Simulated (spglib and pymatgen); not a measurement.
Total pair distribution g(r) of the ideal crystal, all pairs weighted alike, broadened by a Gaussian of σ = 0.08 Å:

```
r (Å) | g(r)
      2.1 |  0.00
      2.2 |  0.03
      2.3 | ###### 0.51
      2.4 | ###################### 1.95
      2.5 | ############################## 2.66
      2.6 | ######################## 2.09
      2.7 | ########### 0.98
      2.8 | ########## 0.88
      2.9 | ################ 1.38
      3.0 | ##################### 1.85
      3.1 | ################## 1.59
      3.2 | ################## 1.57
      3.3 | #################### 1.76
      3.4 | #################### 1.77
      3.5 | ########### 1.00
      3.6 | #### 0.36
      3.7 | ##### 0.41
      3.8 | ###### 0.53
      3.9 | ### 0.29
      4.0 | # 0.11
      4.1 | ###### 0.53
      4.2 | ############# 1.12
      4.3 | ######### 0.83
      4.4 | #### 0.39
      4.5 | ###### 0.55
      4.6 | ########## 0.86
      4.7 | ########### 0.97
      4.8 | ################## 1.56
      4.9 | #################### 1.77
      5.0 | ################ 1.39
      5.1 | ############ 1.08
      5.2 | ############## 1.21
      5.3 | ############### 1.34
      5.4 | ################ 1.40
      5.5 | #################### 1.77
      5.6 | ############# 1.11
      5.7 | ##### 0.47
      5.8 | ####### 0.65
      5.9 | ####### 0.60
      6.0 | #### 0.33
```

Q: Pick the candidate that matches the pair distribution.
(A) LaNiC2, Amm2 (No. 38), a = 3.9968 Å, b = 4.5388 Å, c = 6.1195 Å, α = β = γ = 90.00°
(B) La3(GaNi2)2, C2/m (No. 12), a = 10.2411 Å, b = 4.2119 Å, c = 8.2419 Å, α = γ = 90.00°, β = 98.93°
(C) La(NiGe)2, I4/mmm (No. 139), a = b = 4.1843 Å, c = 9.8816 Å, α = β = γ = 90.00°
(D) LaGaNi, P2₁/c (No. 14), a = 6.0825 Å, b = 6.4256 Å, c = 7.7836 Å, α = γ = 90.00°, β = 123.93°

A: B, La3(GaNi2)2, C2/m (No. 12), a = 10.2411 Å, b = 4.2119 Å, c = 8.2419 Å, α = γ = 90.00°, β = 98.93°

Other candidates: LaGaNi, DFT-relaxed, Materials Project mp-1102982; LaNiC2, DFT-relaxed, Materials Project mp-1018048; La(NiGe)2, DFT-relaxed, Materials Project mp-19979.

Coordinates from mp-573548 of the Materials Project (computed, not measured). (spglib and pymatgen; tolerance 0.01 Å.)
